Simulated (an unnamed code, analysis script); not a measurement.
**Linear V chain, spacing 2.959 Å: a spin model from a few spirals**

Solve by hand for the leading couplings of a linear V chain, spacing 2.959 Å from a few spiral energies, and test them on the rest.

Method: PBE, PAW set soft_1, in the unnamed code.

### 1. The starting structure

The cell holds 1 atom: 1 V. Cell: a = 12.000 Å, b = 12.000 Å, c = 2.959 Å, α = 90.0°, β = 90.0°, γ = 90.0°. An idealised lattice of chosen spacing, in vacuum. Vacuum lies along a and b. The structure's axis is c.

### 2. One of the runs

input.yaml reads:

```yaml
crystal:
  lattice:
    - [12.0, 0.0, 0.0]
    - [0.0, 12.0, 0.0]
    - [0.0, 0.0, 2.959]
  atoms:
    - { symbol: V, position: [0.5, 0.5, 0.0], spin: 3.19, spin_axis: [1.0, 0.0, 0.0] }
kpoints:
  mp_grid: { grid: [1, 1, 36] }
hamiltonian:
  xc: pbe
  pseudopotentials: { kind: paw, paw: { folder: soft_1 } }
scf:
  occupations: { method: fermi_dirac, width: 0.1 }
  max_iter: 120
  convergence: { dr2_threshold: 1.0e-08 }
  lower_state_search: "off"
basis:
  ecutwfc: 420.0
magnetization:
  noncollinear: true
  spin_spiral: { q: [0.0, 0.0, 0.5] }
checkpoint:
  read: start
```

Started as:

```console
$ dft run input.yaml --threads 2 --pin off --max-ram 4096MiB --backend cpu --events-out ev --progress --plain --runs-dir out
```

Numbers of over 12 decimals in the logs are rounded to 6 here.

Log:

```text
Warning: checkpoint.read: spin treatment differs: saved collinear, current noncollinear; the saved charge density seeds this run and the saved magnetisation is carried along the axis that this deck's starting moments share; the saved density holds an absolute magnetisation of 4.0e0 μB; saved orbitals and DFT+U occupations are not carried; the saved PAW projector densities are carried along that axis
[...]
E_nonlocal   = 90.317423
  E_hartree    = 1615.900479
  E_xc         = -109.751263
  E_vxc        = -138.248621  (∫ρ·V_xc dr)
  E_paw        = -1130.169017  (= ΣΔE_a)
  E_vpaw       = -219.000627  (= ΣTr[D̂ρ^β])
  E_aug_tail   = 0.001070  (compensation charges beyond the density's cutoff)
  E_ewald      = -21.719419
  E_smearing   = -0.242520  (= −TS)
  E_closure    = 0.000000  (closes the sum)
  Σ components = -2908.140138   (vs F -2908.140138, Δ=0.00e0)
[key lines of the parts left out:]
SCF converged after 12 iterations
Magnetization: |M| = 3.1985 μB,  M = (+3.1985, -0.0000, +0.0000) μB
Free energy (F): -2908.140138 eV
Fermi energy:    -2.914037 eV
```

Wall time 28 s (2 threads of Arm Neoverse V2, shared host); peak memory 1.1 GiB; 56 s of CPU time.

### 3. The energies

All runs are this input with another q; energies count from q = 0, for the one V atom of the cell, with the moments at 90° to the axis. The moment in the atom's sphere stays within 4 % of 3.19 μB.

| q (reciprocal lattice) | E(q) − E(0) (meV) |
| --- | --- |
| (0, 0, 0.056) | 2.32 |
| (0, 0, 0.111) | 9.52 |
| (0, 0, 0.167) | ? |
| (0, 0, 0.222) | 39.85 |
| (0, 0, 0.278) | 63.25 |
| (0, 0, 0.333) | 90.37 |
| (0, 0, 0.389) | 116.91 |
| (0, 0, 0.444) | 137.77 |
| (0, 0, 0.5) | 143.89 |

Wanted: the energy at q = (0, 0, 0.167).

### 4. The model

With E = −Σ J_ij e_i·e_j over ordered pairs of unit vectors, a spiral of cone angle θ has e_i·e_j = cos²θ + sin²θ cos(2π q·n) for atoms a lattice vector n apart. So E(q) − E(0) = sin²θ Σ_shells J_s c_s(q), with c_s(q) = Σ_n [1 − cos(2π q·n)] over the vectors of shell s; here sin²θ = 1.

The nearest 2 shells of V: 2 atoms at 2.96 Å and 2 atoms at 5.92 Å.

| q | c_1 | c_2 |
| --- | --- | --- |
| (0, 0, 0.056) | 0.121 | 0.468 |
| (0, 0, 0.111) | 0.468 | 1.653 |
| (0, 0, 0.167) | 1 | 3 |
| (0, 0, 0.222) | 1.653 | 3.879 |
| (0, 0, 0.278) | 2.347 | 3.879 |
| (0, 0, 0.333) | 3 | 3 |
| (0, 0, 0.389) | 3.532 | 1.653 |
| (0, 0, 0.444) | 3.879 | 0.468 |
| (0, 0, 0.5) | 4 | 0 |

### 5. Solving for the couplings

2 wavevectors fix 2 couplings:

- 3 J_1 + 3 J_2 = 90.37 meV, at q = (0, 0, 0.333)
- 4 J_1 + 0 J_2 = 143.89 meV, at q = (0, 0, 0.5)

The solution is J_1 = 36.0 meV and J_2 = -5.85 meV. The other points test it:

| q | from the model (meV) | computed (meV) |
| --- | --- | --- |
| (0, 0, 0.056) | 1.60 | 2.32 |
| (0, 0, 0.111) | 7.16 | 9.52 |
| (0, 0, 0.222) | 36.76 | 39.85 |
| (0, 0, 0.278) | 61.75 | 63.25 |
| (0, 0, 0.389) | 117.39 | 116.91 |
| (0, 0, 0.444) | 136.81 | 137.77 |

At the withheld point, 1 × (36.0) + 3 × (-5.85) = 18.4 meV.

### 6. An ordering temperature

In mean field, classical unit spins order at k_BT = (2/3) J(q*), where J(q) = J(0) − Σ J_s c_s(q) and q* makes it largest. Here J(0) = 2 × (36.0) + 2 × (-5.85) = 60.2 meV. No wavevector on a grid of twelfths raises it, so q* = 0. T = 2 × 60.25 / (3 × 0.08617) = 466 K.

### 7. Summary of results

```yaml
predicted_at_the_withheld_point: 18.4 meV
computed_there: 21.9 meV
j_1: 36.0 meV
j_2: -5.85 meV
mean_field_temperature_by_hand: 466 K
```

What this shows: The model predicts 18.4 meV at the withheld point, and the run gave 21.9 meV, a miss of 2.4 % of the energy range. The points that fix the couplings were chosen among well-conditioned sets, weighing the miss at the visible test points against simple coefficients; there 2 shells miss by up to 3.1 meV, 2.1 % of the range. A least-squares fit of 3 shells to the points with a result, r.m.s. miss 0.32 meV, gives J_1 = 35.5 and J_2 = -5.34 meV and 476 K. In a sheet or chain isotropic couplings give no order above 0 K, so this temperature is only a scale. No spin–orbit coupling is included. Energies are free energies at a smearing of 0.1 eV, and with partly filled levels differences shift, at times strongly, as the smearing goes to zero. The cell was taken as built, with atoms unrelaxed. In doubt: the program's search for lower states was switched off, so a lower magnetic state than those reached may exist.

[Logs and program files are shortened in this print: banners, set-up blocks, solver, clock and traceback lines can be left out without a mark of their own.]

[Logs are printed without paths, hosts, clocks, repeated set-up lines and the standing remarks that a program may print on its own settings, such as how far it seeks lower states.]

[Hosts, paths, dates, database ids (printed as entryN), source tags and the programs' standing remarks are cut or masked in the printed files.]
